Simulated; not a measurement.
# Offsets and T(E) for BeTe/ZnS

Wanted: offsets, T(E) and decay with thickness for BeTe/ZnS. The lead is BeTe zinc blende(111) and the layer set into it ZnS zinc blende(111), on a common net of side 3.854 Å (-3.7 % and +0.0 % against typed lattice constants near PBE's). Layer spacings come from each crystal relaxed along the normal on that net, and the joins take bond lengths estimated from both crystals. The first steps treat the bulk crystals alone. r2SCAN has lattice constants of its own, so the true strain differs.

Calculated with an electronic-structure code; r2SCAN DFT, plane waves, PAW files, in the first sound run; inputs show where later runs differ.

## (1) Set-up

The structure is cubic, space group F-43m (No. 216). The conventional cell has a = 5.450 Å, b = 5.450 Å, c = 5.450 Å, α = 90.00°, β = 90.00°, γ = 90.00°. Nearest to Zn lie 4 S at 2.36 Å. S has 4 Zn at 2.36 Å nearest. Farther neighbours and most contacts between anions are not listed.

Coordinates:

```cif
data_structure
_symmetry_space_group_name_H-M 'P 1'
_symmetry_Int_Tables_number 1
_cell_length_a 3.8540
_cell_length_b 3.8540
_cell_length_c 9.4392
_cell_angle_alpha 90.000
_cell_angle_beta 90.000
_cell_angle_gamma 120.000
_cell_volume 121.42
loop_
_atom_site_label
_atom_site_type_symbol
_atom_site_fract_x
_atom_site_fract_y
_atom_site_fract_z
_atom_site_occupancy
Zn1 Zn 0.00000 0.00000 0.00000 1
S2 S 0.00000 0.00000 0.25000 1
Zn3 Zn 0.33333 0.66667 0.33333 1
S4 S 0.33333 0.66667 0.58333 1
Zn5 Zn 0.66667 0.33333 0.66667 1
S6 S 0.66667 0.33333 0.91667 1
```

## (2) Relaxing along the normal, strain 0.0001, crystal ZnS zinc blende(111)

The crystal is held to the common net and relaxed along the normal.

input.yaml reads:

```yaml
crystal:
  lattice:
    - [3.854, 0.0, 0.0]
    - [-1.927, 3.3376619062, 0.0]
    - [0.0, 0.0, 9.439217304]
  atoms:
    - { symbol: Zn, position: [0.0, 0.0, 0.0] }
    - { symbol: S, position: [0.0, 0.0, 0.25] }
    - { symbol: Zn, position: [0.3333333333, 0.6666666667, 0.3333333333] }
    - { symbol: S, position: [0.3333333333, 0.6666666667, 0.5833333333] }
    - { symbol: Zn, position: [0.6666666667, 0.3333333333, 0.6666666667] }
    - { symbol: S, position: [0.6666666667, 0.3333333333, 0.9166666667] }
kpoints:
  mp_grid: { grid: [8, 8, 4] }
scf:
  occupations: { method: fixed }
  max_iter: 120
hamiltonian:
  xc: r2scan
output: {}
relax:
  f_tol: 0.01
  max_steps: 40
  cell: { fix: [a, b, angles] }
```

Launch:

```
> dft run input.yaml --threads 4 --pin off --max-ram 10240MiB --backend cpu --events-out ev --progress --plain --runs-dir out
```

Numbers of over 12 decimals in the logs are rounded to 6 here.

Output:

```text
Engine: dft, aarch64-unknown-linux-gnu
Pseudopotentials: kind: paw
Pseudopotential: Zn, paw, valence charge 12, recommended cutoff 500 eV (meta_gga), Zn.paw
Pseudopotential: S, paw, valence charge 6, recommended cutoff 500 eV (meta_gga), S.paw
Functional definition: r2SCAN
  parameter k0 = 0.174
  parameter k1 = 0.065
  parameter a1 = 4.9479
  exchange = r2scan_x(k0 = k0, k1 = k1, a1 = a1)
  correlation = r2scan_c
Crystal: 6 atoms, lattice volume = 121.420 Å³
Basis set: ecut = 500 eV, 3017 PW (Γ), exchange–correlation on 120×120×288 points (64 copies of the dense FFT grid, shifted against one another)
Bands: 33, of which v1, the nominal top of the filled ones, is band 27 counted from 1 (26 counted from 0)
Symmetry: 18 space group operations
Space group: R3m (ITA 160), of the structure as read, at distance tolerance 5.0e-5 Å
k-points: 35 of 256 (time reversal used)
Non-local potential: Zn, projectors of the file, l = 0: 2, l = 1: 2, l = 2: 3, l = 3: 1
Non-local potential: S, projectors of the file, l = 0: 2, l = 1: 2, l = 2: 2
PAW form: soft (Blöchl's): semilocal exchange-correlation on the pseudo side does not see the compensation charge
PAW frozen core: Zn, regenerated for the run's functional (the file was generated under x = pbe(κ = 0.804, μ = 0.219515), c = pbe(β = 0.066725))
PAW frozen core: S, regenerated for the run's functional (the file was generated under x = pbe(κ = 0.804, μ = 0.219515), c = pbe(β = 0.066725))
PAW one-centre angular grid: Zn, 590 points (default); XC on 261 of its mesh's 2673 points in the sphere
PAW one-centre angular grid: S, 302 points (default); XC on 160 Gauss nodes
Initial density: superposition of atomic densities (neutral atoms: chi_scale 0, normalization atom), corrected by the library's trained network
Initial wavefunctions: pseudopotential atomic-orbital guess
Functional: x = r2scan, c = r2scan; τ floored in thin density (d = 2e-4 eV/Å³)
SCF iter   1: F=—  HF=-12700.329782 eV  |F-HF|=—  |Δ(HF+E_count)|=         —  Δρ=1.52e-2  dr2=1.39e-1  dr2_τ=1.75e-2  ethr=1.77e-3  ⟨swp⟩=5.3  Hψ=4647  notcnv=0  defer=106
preconditioner: auto → Resta (q_TF=auto, 2.384 Å⁻¹)  ε∞=5.8  [insulator: Δε(μ)=2.529 eV  Ē_g=11.299 eV  n_scr=36 (ndim 8)  ℏωp=24.8 eV  f_vac=0.033  ε∞_Penn≈5.8]
SCF iter   2: F=—  HF=-12700.324126 eV  |F-HF|=—  |Δ(HF+E_count)|=   5.66e-3  Δρ=2.33e-3  dr2=4.05e-3  dr2_τ=7.95e-4  ethr=2.57e-4  ⟨swp⟩=2.6  Hψ=2398  notcnv=0  defer=121
SCF iter   3: F=—  HF=-12700.319455 eV  |F-HF|=—  |Δ(HF+E_count)|=   4.67e-3  Δρ=3.20e-3  dr2=5.76e-3  dr2_τ=4.40e-5  ethr=7.49e-6  ⟨swp⟩=2.6  Hψ=2043  notcnv=0  defer=98
automatic band count: iteration 3 solves 32 bands in place of 33: the levels show a gap, and the empty bands left out lie too high to hold charge; the band table lists the bands solved (type scf.n_extra_bands for more)
SCF iter   4: F=—  HF=-12700.318989 eV  |F-HF|=—  |Δ(HF+E_count)|=   4.65e-4  Δρ=6.93e-4  dr2=3.19e-4  dr2_τ=1.17e-5  ethr=7.49e-6  ⟨swp⟩=3.0  Hψ=1878  notcnv=0  defer=100
SCF iter   5: F=—  HF=-12700.319030 eV  |F-HF|=—  |Δ(HF+E_count)|=   4.03e-5  Δρ=1.60e-4  dr2=2.72e-5  dr2_τ=6.86e-7  ethr=5.91e-7  ⟨swp⟩=2.1  Hψ=2046  notcnv=0  defer=25
SCF iter   6: F=—  HF=-12700.319037 eV  |F-HF|=—  |Δ(HF+E_count)|=   6.83e-6  Δρ=4.66e-5  dr2=1.90e-6  dr2_τ=8.92e-9  ethr=5.03e-8  ⟨swp⟩=2.0  Hψ=2042  notcnv=0  defer=23
SCF iter   7: F=-12700.319037 eV  HF=-12700.319037 eV  |F-HF|=2.44e-8  |Δ(HF+E_count)|=   5.64e-7  Δρ=7.69e-6  dr2=7.86e-8  dr2_τ=1.14e-9  ethr=1.85e-10  ⟨swp⟩=3.0  Hψ=5060  notcnv=0
SCF 1 converged in 7 iterations: F = -12700.319037 eV  dr2 = 7.86e-8
  greatest PAW one-centre occupation: 0.983 electrons in one spin orbital (limit 2), on the Zn atom at site 4 (counted from 0), in its partial waves of l = 2
relax step   1: F+E_penalty+E_count = -12700.31903717 eV  Δ(F+E_penalty+E_count) = +0.000e0 eV  max|allowed force component| = 5.394e-4 eV/Å  Δτ_max = 0.0000 Å  P = -2.470 GPa  Ω = 121.420 Å³  fix = [a, b, alpha, beta, gamma]  reactions: a -2.474, b -2.474 GPa  (7 SCF iters, dr2 threshold 1.00e-7 eV, accepted)
Crystal: 6 atoms, lattice volume = 119.812 Å³
Basis set: ecut = 500 eV, 2979 PW (Γ), exchange–correlation on 120×120×288 points (64 copies of the dense FFT grid, shifted against one another)
Initial density: handed on by an earlier stage of this run
Initial wavefunctions: those handed on with the density
iter 1 solved again at ethr=2.00e-6 eV; its pass at ethr=3.10e-3 eV (dr2=1.08e-3 eV) is discarded
SCF iter   1: F=—  HF=-12700.326331 eV  |F-HF|=—  |Δ(HF+E_count)|=         —  Δρ=1.27e-3  dr2=1.05e-3  dr2_τ=3.69e-3  ethr=2.00e-6  ⟨swp⟩=2.4  Hψ=5687  notcnv=0  defer=64
automatic band count: iteration 1 solves 31 bands in place of 33: the levels show a gap, and the empty bands left out lie too high to hold charge; the band table lists the bands solved (type scf.n_extra_bands for more)
preconditioner: auto → Resta (q_TF=auto, 2.389 Å⁻¹)  ε∞=6.5  [insulator: Δε(μ)=2.551 eV  Ē_g=10.635 eV  n_scr=36 (ndim 8)  ℏωp=24.9 eV  f_vac=0.026  ε∞_Penn≈6.5]
SCF iter   2: F=—  HF=-12700.335122 eV  |F-HF|=—  |Δ(HF+E_count)|=   8.79e-3  Δρ=6.98e-4  dr2=4.88e-4  dr2_τ=8.75e-6  ethr=1.95e-6  ⟨swp⟩=2.9  Hψ=2162  notcnv=0  defer=65
SCF iter   3: F=—  HF=-12700.335103 eV  |F-HF|=—  |Δ(HF+E_count)|=   1.91e-5  Δρ=2.89e-4  dr2=1.06e-4  dr2_τ=1.83e-6  ethr=9.04e-7  ⟨swp⟩=2.5  Hψ=2027  notcnv=0  defer=61
SCF iter   4: F=—  HF=-12700.335118 eV  |F-HF|=—  |Δ(HF+E_count)|=   1.50e-5  Δρ=8.28e-5  dr2=9.14e-6  dr2_τ=1.91e-7  ethr=1.97e-7  ⟨swp⟩=2.1  Hψ=1999  notcnv=0  defer=70
SCF iter   5: F=—  HF=-12700.335120 eV  |F-HF|=—  |Δ(HF+E_count)|=   2.19e-6  Δρ=8.58e-5  dr2=4.57e-6  dr2_τ=8.74e-8  ethr=1.69e-8  ⟨swp⟩=2.0  Hψ=1925  notcnv=0  defer=69
SCF iter   6: F=—  HF=-12700.335118 eV  |F-HF|=—  |Δ(HF+E_count)|=   2.12e-6  Δρ=3.53e-5  dr2=7.83e-7  dr2_τ=5.73e-9  ethr=8.47e-9  ⟨swp⟩=2.0  Hψ=1640  notcnv=0  defer=68
SCF iter   7: F=-12700.335118 eV  HF=-12700.335118 eV  |F-HF|=6.20e-8  |Δ(HF+E_count)|=   2.28e-7  Δρ=9.78e-6  dr2=5.66e-8  dr2_τ=6.17e-10  ethr=1.11e-9  ⟨swp⟩=5.0  Hψ=4486  notcnv=0
SCF 2 converged in 7 iterations: F = -12700.335118 eV  dr2 = 5.66e-8
relax step   2: F+E_penalty+E_count = -12700.33511802 eV  Δ(F+E_penalty+E_count) = -1.608e-2 eV  max|allowed force component| = 8.782e-3 eV/Å  Δτ_max = 0.0080 Å  P = -1.540 GPa  Ω = 119.812 Å³  energy of the carried Pulay correction = +3.587e-4 eV  fix = [a, b, alpha, beta, gamma]  reactions: a -1.960, b -1.960 GPa  (7 SCF iters, dr2 threshold 6.00e-7 eV, accepted)
Crystal: 6 atoms, lattice volume = 119.222 Å³
Basis set: ecut = 500 eV, 2967 PW (Γ), exchange–correlation on 120×120×288 points (64 copies of the dense FFT grid, shifted against one another)
iter 1 solved again at ethr=2.81e-7 eV; its pass at ethr=3.10e-3 eV (dr2=1.52e-4 eV) is discarded
SCF iter   1: F=—  HF=-12700.335345 eV  |F-HF|=—  |Δ(HF+E_count)|=         —  Δρ=4.18e-4  dr2=1.26e-4  dr2_τ=4.14e-4  ethr=2.81e-7  ⟨swp⟩=3.0  Hψ=5518  notcnv=0  defer=60
automatic band count: iteration 1 solves 31 bands in place of 33: the levels show a gap, and the empty bands left out lie too high to hold charge; the band table lists the bands solved (type scf.n_extra_bands for more)
preconditioner: auto → Resta (q_TF=auto, 2.391 Å⁻¹)  ε∞=6.5  [insulator: Δε(μ)=2.560 eV  Ē_g=10.655 eV  n_scr=36 (ndim 8)  ℏωp=25.0 eV  f_vac=0.026  ε∞_Penn≈6.5]
SCF iter   2: F=—  HF=-12700.336456 eV  |F-HF|=—  |Δ(HF+E_count)|=   1.11e-3  Δρ=2.34e-4  dr2=6.26e-5  dr2_τ=1.00e-6  ethr=2.34e-7  ⟨swp⟩=2.0  Hψ=2107  notcnv=0  defer=64
SCF iter   3: F=—  HF=-12700.336451 eV  |F-HF|=—  |Δ(HF+E_count)|=   4.58e-6  Δρ=1.02e-4  dr2=1.35e-5  dr2_τ=2.31e-7  ethr=1.16e-7  ⟨swp⟩=2.8  Hψ=2023  notcnv=0  defer=64
SCF iter   4: F=—  HF=-12700.336453 eV  |F-HF|=—  |Δ(HF+E_count)|=   1.87e-6  Δρ=4.03e-5  dr2=1.77e-6  dr2_τ=3.36e-8  ethr=2.51e-8  ⟨swp⟩=2.0  Hψ=2015  notcnv=0  defer=64
SCF iter   5: F=-12700.336452 eV  HF=-12700.336453 eV  |F-HF|=3.91e-7  |Δ(HF+E_count)|=   4.51e-7  Δρ=2.55e-5  dr2=4.40e-7  dr2_τ=8.78e-9  ethr=1.11e-9  ⟨swp⟩=5.0  Hψ=4942  notcnv=0
SCF 3 converged in 5 iterations: F = -12700.336452 eV  dr2 = 4.40e-7
relax step   3: F+E_penalty+E_count = -12700.33645220 eV  Δ(F+E_penalty+E_count) = -1.334e-3 eV  max|allowed force component| = 3.423e-3 eV/Å  Δτ_max = 0.0024 Å  P = -1.181 GPa  Ω = 119.222 Å³  energy of the carried Pulay correction = +4.916e-4 eV  fix = [a, b, alpha, beta, gamma]  reactions: a -1.774, b -1.774 GPa  (5 SCF iters, dr2 threshold 6.00e-7 eV, accepted)
Initial wavefunctions: pseudopotential atomic-orbital guess (no wavefunctions were taken with the density)
iter 1 solved again at ethr=1.22e-7 eV; its pass at ethr=3.10e-3 eV (dr2=6.57e-5 eV) is discarded
SCF iter   1: F=—  HF=-12700.336013 eV  |F-HF|=—  |Δ(HF+E_count)|=         —  Δρ=4.31e-5  dr2=8.71e-7  dr2_τ=2.30e-7  ethr=1.22e-7  ⟨swp⟩=3.1  Hψ=7453  notcnv=0  defer=128
preconditioner: auto → Resta (q_TF=auto, 2.391 Å⁻¹)  ε∞=6.0  [insulator: Δε(μ)=2.562 eV  Ē_g=11.200 eV  n_scr=36 (ndim 8)  ℏωp=25.0 eV  f_vac=0.027  ε∞_Penn≈6.0]
SCF iter   2: F=—  HF=-12700.336013 eV  |F-HF|=—  |Δ(HF+E_count)|=   6.31e-9  Δρ=2.14e-5  dr2=2.45e-7  dr2_τ=1.63e-8  ethr=1.61e-9  ⟨swp⟩=2.0  Hψ=1743  notcnv=0  defer=100
SCF iter   3: F=—  HF=-12700.336013 eV  |F-HF|=—  |Δ(HF+E_count)|=   1.98e-7  Δρ=9.45e-6  dr2=5.64e-8  dr2_τ=7.23e-10  ethr=4.55e-10  ⟨swp⟩=2.0  Hψ=1919  notcnv=0  defer=100
SCF iter   4: F=—  HF=-12700.336013 eV  |F-HF|=—  |Δ(HF+E_count)|=   3.13e-8  Δρ=2.36e-6  dr2=6.33e-9  dr2_τ=1.63e-10  ethr=1.04e-10  ⟨swp⟩=2.0  Hψ=1939  notcnv=0  defer=100
SCF iter   5: F=—  HF=-12700.336013 eV  |F-HF|=—  |Δ(HF+E_count)|=   4.37e-9  Δρ=9.30e-7  dr2=9.88e-10  dr2_τ=3.61e-11  ethr=1.17e-11  ⟨swp⟩=2.0  Hψ=1939  notcnv=0  defer=100
SCF iter   6: F=-12700.336013 eV  HF=-12700.336013 eV  |F-HF|=3.27e-11  |Δ(HF+E_count)|=  3.53e-10  Δρ=2.66e-7  dr2=5.43e-11  dr2_τ=1.33e-12  ethr=1.00e-12  ⟨swp⟩=3.2  Hψ=5165  notcnv=0
SCF 4 converged in 6 iterations: F = -12700.336013 eV  dr2 = 5.43e-11
relax step   4: F+E_penalty+E_count = -12700.33601307 eV  Δ(F+E_penalty+E_count) = +4.391e-4 eV  max|allowed force component| = 3.245e-3 eV/Å  Δτ_max = 0.0000 Å  P = -1.185 GPa  Ω = 119.222 Å³  fix = [a, b, alpha, beta, gamma]  reactions: a -1.776, b -1.776 GPa  stress off target by 2.45e-3 GPa on what of the cell is left free  SCF on the basis re-selected at this cell (its energy is not comparable with the rows above)  (6 SCF iters)
basis re-selected at this cell: Δ(F+E_penalty+E_count) = +4.391e-4 eV, ΔP = -0.003 GPa vs the last step (what re-selecting the basis moved, of the pressure what is left beyond the Pulay correction that the steps carried, after the strain that the cell walked since its last selection, with what the two solves' SCF thresholds leave and, on support functions, any second-order correction that the steps lacked; it is no m [...]
SCF converged after 6 iterations
Free energy (F): -12700.336013 eV
Harris-Foulkes:  -12700.336013 eV  (|F-HF|=3.27e-11)
Internal energy: -12700.336013 eV  (E = F + TS)
E sigma→0 (E₀):  -12700.336013 eV
Fermi energy:    5.477002 eV
--- Per-component energies (eV) ---
  E_band       = -11.385116
  E_kinetic    = 711.414941
  E_local      = -6153.700922  (includes V_loc(G=0)·N_el)
  E_nonlocal   = 1940.191887
  E_hartree    = 2580.725058
  E_xc         = -646.656689
  E_vxc        = -443.700699  (∫ρ·V_xc dr)
  E_paw        = -7380.271519  (= ΣΔE_a)
  E_vpaw       = -1249.005064  (= ΣTr[D̂ρ^β])
  E_aug_tail   = -0.000202  (compensation charges beyond the density's cutoff)
  E_vtau       = 21.964467  (kinetic-family band-sum trace: ∫τ·v_τ [+ j·A + Jᵃ·Aᵃ] dr)
  E_ewald      = -3751.161410
  E_core_change = -0.877156  (= ΣΔE_core)
  E_smearing   = -0.000000  (= −TS)
  E_closure    = -0.000000  (closes the sum)
  Σ components = -12700.336013   (vs F -12700.336013, Δ=0.00e0)
--- Forces (eV/Å), atoms counted from 1 ---
  atom   1  Zn     0.00000000     0.00000000     0.00324894
  atom   2  S      0.00000000    -0.00000000    -0.00324097
  atom   3  Zn    -0.00000000     0.00000000     0.00324894
  atom   4  S      0.00000000    -0.00000000    -0.00324097
  atom   5  Zn    -0.00000000     0.00000000     0.00324894
  atom   6  S     -0.00000000    -0.00000000    -0.00324097
  max |Σ_I F_I| component: 2.39e-5 eV/Å
--- Stress (GPa, compression-positive) ---
       -1.775771      -0.000000       0.000000
       -0.000000      -1.775771      -0.000000
        0.000000      -0.000000      -0.002448
  P = ⅓ Tr σ = -1.1847 GPa (-11.847 kbar)
--- Relaxed structure (3 steps of the walk, 3 accepted, 1 SCFs on fresh bases) ---
  F+E_penalty+E_count = -12700.33601307 eV   max|allowed force component| = 3.245e-3 eV/Å   (the final SCF, on the basis selected at the relaxed cell)
  cell:  # Å, volume = 119.2219 Å³
    - [3.854000, 0, 0]
    - [-1.927000, 3.337662, 0]
    - [0, 0, 9.268343]
  atoms:
    - { symbol: Zn, position: [-3.4411202572096185e-19, 0, -0.00109596] }
    - { symbol: S, position: [3.441120257209618e-19, 0, 0.251096] }
    - { symbol: Zn, position: [0.333333, 0.666667, 0.332237] }
    - { symbol: S, position: [0.333333, 0.666667, 0.584429] }
    - { symbol: Zn, position: [0.666667, 0.333333, 0.665571] }
    - { symbol: S, position: [0.666667, 0.333333, 0.917763] }
```

Wall time 23 s (4 threads of Arm Neoverse V2, shared host); peak memory 0.67 GiB.

Step by step:

| step | energy less that of the first step (eV) | largest force component (eV/Å) | pressure (GPa) | volume (Å³) |
| --- | --- | --- | --- | --- |
| 1 | 0.0000 | 0.0005 | -2.47 | 121.42 |
| 2 | -0.0161 | 0.0088 | -1.54 | 119.81 |
| 3 | -0.0174 | 0.0034 | -1.18 | 119.22 |
| 4* | -0.0170 | 0.0032 | -1.18 | 119.22 |

Relaxation steps marked * repeat the geometry before them on a plane-wave basis chosen anew for their cell, so energy and pressure can jump there.

The run keeps the 18 symmetry operations that it works with, so distortions that break them were not tested.

| cell as run | before | after | change |
| --- | --- | --- | --- |
| a (Å) | 3.854 | 3.854 | +0.0 % |
| b (Å) | 3.854 | 3.854 | +0.0 % |
| c (Å) | 9.439 | 9.268 | -1.8 % |
| volume (Å³/atom) | 20.24 | 19.87 | -1.8 % |

The atoms that moved most (Å, as changes of fractional coordinates times the final cell):

| atom | dx | dy | dz | length |
| --- | --- | --- | --- | --- |
| Zn1 | 0.000 | 0.000 | -0.010 | 0.010 |
| S2 | 0.000 | 0.000 | 0.010 | 0.010 |
| S4 | 0.000 | 0.000 | 0.010 | 0.010 |
| S6 | 0.000 | 0.000 | 0.010 | 0.010 |
| Zn3 | 0.000 | 0.000 | -0.010 | 0.010 |
| Zn5 | 0.000 | 0.000 | -0.010 | 0.010 |

The relaxed structure:

```xyz
6
Lattice="3.8540 0.0000 0.0000 -1.9270 3.3377 0.0000 0.0000 0.0000 9.2683" Properties=species:S:1:pos:R:3 pbc="T T T"
Zn    0.0000    0.0000   -0.0102
S     0.0000    0.0000    2.3272
Zn    0.0000    2.2251    3.0793
S     0.0000    2.2251    5.4167
Zn    1.9270    1.1126    6.1687
S     1.9270    1.1126    8.5061
```

Numbers from this step:

```yaml
free_energy: -12700.3360 eV
fermi_energy: 5.477 eV
pressure: -1.185 GPa
```

The relaxation ends with a largest force component of 0.0032 eV/Å.

## (3) The bulk crystal and its band edges, strain 0.0001, crystal ZnS zinc blende(111)

The band edges of this cell are searched, off the mesh as well.

input.yaml reads:

```yaml
crystal:
  lattice:
    - [3.854, 0.0, 0.0]
    - [-1.927, 3.3376619062, 0.0]
    - [0.0, 0.0, 9.2683426405]
  atoms:
    - { symbol: Zn, position: [0.0, 0.0, -0.0010959632] }
    - { symbol: S, position: [0.0, 0.0, 0.2510959632] }
    - { symbol: Zn, position: [0.3333333333, 0.6666666667, 0.3322373701] }
    - { symbol: S, position: [0.3333333333, 0.6666666667, 0.5844292965] }
    - { symbol: Zn, position: [0.6666666667, 0.3333333333, 0.6655707035] }
    - { symbol: S, position: [0.6666666667, 0.3333333333, 0.9177626299] }
kpoints:
  mp_grid: { grid: [8, 8, 4] }
  band_path: { path: [VBM, CBM], npoints: 24 }
scf:
  occupations: { method: fixed }
  max_iter: 120
hamiltonian:
  xc: r2scan
output:
  eigenvalues: true
checkpoint:
  write: ZnS.run
  compress: false
  write_wavefunctions: false
```

Output:

```text
[...]
Crystal: 6 atoms, lattice volume = 119.222 Å³
Basis set: ecut = 500 eV, 2967 PW (Γ), exchange–correlation on 120×120×288 points (64 copies of the dense FFT grid, shifted against one another)
Bands: 33, of which v1, the nominal top of the filled ones, is band 27 counted from 1 (26 counted from 0)
Symmetry: 18 space group operations
[...]
k-points: 35 of 256 (time reversal used)
[...]
SCF iter   1: F=—  HF=-12700.344570 eV  |F-HF|=—  |Δ(HF+E_count)|=         —  Δρ=1.53e-2  dr2=1.39e-1  dr2_τ=1.87e-2  ethr=1.77e-3  ⟨swp⟩=5.2  Hψ=4737  notcnv=0  defer=106
[...]
SCF iter   7: F=-12700.336013 eV  HF=-12700.336013 eV  |F-HF|=2.39e-8  |Δ(HF+E_count)|=   5.15e-7  Δρ=7.36e-6  dr2=7.13e-8  dr2_τ=9.51e-10  ethr=1.85e-10  ⟨swp⟩=6.9  Hψ=4918  notcnv=0
SCF 1 converged in 7 iterations: F = -12700.336013 eV  dr2 = 7.13e-8
[...]
NSCF: frozen V_eff on 34 k-points
[...]
SCF converged after 7 iterations
Free energy (F): -12700.336013 eV
[...]
Internal energy: -12700.336013 eV  (E = F + TS)
E sigma→0 (E₀):  -12700.336013 eV
Fermi energy:    5.477060 eV
[...]
--- Band table (eV; the first three rows and the last of 35) ---
  k-point 0: bands = [... 23 lower, 4.6762, 5.3826, 5.3826, 5.4771, 8.0391, 9.2186, 9.2186, 12.2128, ... 2 higher]
  k-point 1: bands = [... 23 lower, 4.8915, 4.9251, 5.3106, 5.3106, 8.4636, 9.1054, 9.2923, 12.3421, ... 2 higher]
  k-point 2: bands = [... 23 lower, 5.1248, 5.1248, 5.1248, 5.1248, 9.0596, 9.0738, 9.0738, 12.3695, ... 2 higher]
  k-point 34: bands = [... 23 lower, 3.0591, 3.3425, 3.3425, 3.9811, 10.8428, 11.2264, 11.2264, 11.7550, ... 2 higher]
```

Wall time 16 s (4 threads); peak memory 0.65 GiB; 64 s of CPU time.

In the SCF lines HF is the Harris–Foulkes energy and dr2 the Hartree energy of the density residual, in eV; the loop may stop once dr2 is under the threshold and the program's other checks hold. Hψ counts applications of the Hamiltonian.

Numbers from this step:

```yaml
gap_on_the_k_mesh: 2.562 eV
gap_on_path: 2.562 eV, by band count; negative where bands overlap
edge_places_on_path: 0, 0 1/A along the path
```

Levels at VBM (eV): -6.53, -6.53, -6.52, -6.43, -6.43, -6.43, -6.43, -6.34, -6.34, -6.00, -6.00, -5.99, -5.99, -5.99, -5.99, -3.92, -3.92, -0.80, -0.80, -0.80, -0.80, -0.09, -0.09, 0.00, 2.56, 3.74, 3.74, 6.74, 6.74, 6.99.

The searched edges give 2.56 eV, as on the mesh.

(Part 1 of 5 ends here.)

[Logs are printed without paths, hosts, clocks, repeated set-up lines and the standing remarks that a program may print on its own settings, such as how far it seeks lower states.]

[Hosts, paths, dates, database ids (printed as entryN), source tags and the programs' standing remarks are cut or masked in the printed files.]
